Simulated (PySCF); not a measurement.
Gas-phase reaction: 2 SnO2 + 4 H ⇌ Sn2O2 + 2 H2O

Energies from PySCF (xtb for GFN2), thermal terms from the rigid-rotor harmonic-oscillator model, ideal gas at 1 bar. † marks an energy on the PBE0/def2-TZVP geometry and frequencies; other levels use their own. MP2 freezes the core. Open shells (unrestricted): H (multiplicity 2); the rest are closed-shell singlets. GFN2 has no spin-polarisation term. Sn: scalar-relativistic def2 core potential, no spin-orbit coupling. SnO2, Sn2O2: computed as isolated molecules; such fragments, hydroxides, amides, oligomers or adducts are transient or little studied in the gas. MP2 isn't extrapolated to the basis-set limit.

| level | ΔH°(298 K), kJ |
|---|---|
| GFN2-xTB | -1675 |
| M06-2X/def2-TZVP† | -1697 |
| MP2/def2-SVP† | -1566 |
| PBE/def2-SVP | [?] |
| PBE/def2-TZVP† | [?] |
| ωB97M-V/def2-TZVP† | [?] |

Task: Some entries are withheld; supply them.

Result: 
- PBE/def2-SVP, ΔH°(298 K), kJ: -1564
- PBE/def2-TZVP†, ΔH°(298 K), kJ: -1527
- ωB97M-V/def2-TZVP†, ΔH°(298 K), kJ: -1698
